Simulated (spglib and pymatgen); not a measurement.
The cell below is in an arbitrary setting: basis, origin, orientation and order of atoms are not standard.

```
CELL_PARAMETERS angstrom
     10.01613     0.00000     0.00000
    -15.02419     8.67422     0.00000
      0.00000     0.00000     6.16163
ATOMIC_POSITIONS crystal
  Cu 0.75083 0.55819 0.31232
  Cu 0.75083 0.55819 0.81232
  S  0.69855 0.98927 0.62897
  S  0.16014 0.81558 0.82791
  S  0.35303 0.07483 0.12897
  S  0.80311 0.12711 0.12897
  S  0.11369 0.66366 0.32791
  S  0.75083 0.22486 0.56567
  S  0.14863 0.04155 0.62897
  S  0.70438 0.40627 0.82791
  S  0.34152 0.30080 0.32791
  S  0.09635 0.47263 0.12897
  S  0.75083 0.89153 0.06567
  S  0.38797 0.45272 0.82791
  S  0.79728 0.71011 0.32791
  S  0.40531 0.64375 0.62897
  Sm 0.17646 0.20019 0.88328
  Sm 0.32520 0.91619 0.38328
  Sm 0.82557 0.77456 0.88328
  Sm 0.25046 0.69982 0.88328
  Sm 0.67609 0.34182 0.38328
  Sm 0.25120 0.41656 0.38328
  Sn 0.75083 0.89153 0.45284
  Sn 0.75083 0.22486 0.95284
```

**Question.** Reduce this cell to its standard setting and name the space group.

**Answer.** Hexagonal, point group 6, Pearson symbol hP24; the primitive cell holds 24 atoms. Sites, in one of the equivalent choices of origin:

Space group P6₃ (No. 173); a = b = 10.016 Å, c = 6.162 Å, α = β = 90.00°, γ = 120.00°

| atom | site | symmetry | x | y | z |
|---|---|---|---|---|---|
| Sm | 6c | 1 | 0.3580 | 0.1416 | 0.2645 |
| Cu | 2a | 3.. | 0.0000 | 0.0000 | 0.1936 |
| Sn | 2b | 3.. | 0.3333 | 0.6667 | 0.3341 |
| S | 6c | 1 | 0.5689 | 0.0856 | 0.0102 |
| S | 6c | 1 | 0.1519 | 0.2574 | 0.2092 |
| S | 2b | 3.. | 0.6667 | 0.3333 | 0.4469 |

The structure is the DFT-relaxed one (GGA, GGA+U or r2SCAN) of Materials Project entry mp-558042. Analysis: spglib and pymatgen, 0.01 Å.
